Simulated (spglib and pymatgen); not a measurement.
Space group Fm-3m (No. 225); a = b = c = 9.501 Å, α = β = γ = 90.00°

```
atom  site  symmetry       x       y       z
----  ----  --------  ------  ------  ------
Rb      8c      -43m  0.2500  0.2500  0.2500
Rb      4b      m-3m  0.5000  0.5000  0.5000
Tl      4a      m-3m  0.0000  0.0000  0.0000
F      24e      4m.m  0.0000  0.0000  0.2274
```

Problem. With the formal charges Rb +1, Tl +3, F -1, give the electrostatic site potentials and the Ewald energy per formula unit.

Solution. Ewald energy -85.75 eV per Rb3TlF6 (-8274 kJ/mol). Potentials: Rb (8c) -8.12 V, Rb (4b) -11.21 V, Tl (4a) -26.95 V, F (24e) 10.53 V (zero of potential: the cell average). This is the point-charge term alone, without repulsion, polarisation or covalency.

Structure: Materials Project mp-1113916, relaxed with DFT. By spglib and pymatgen, symprec 0.01 Å.
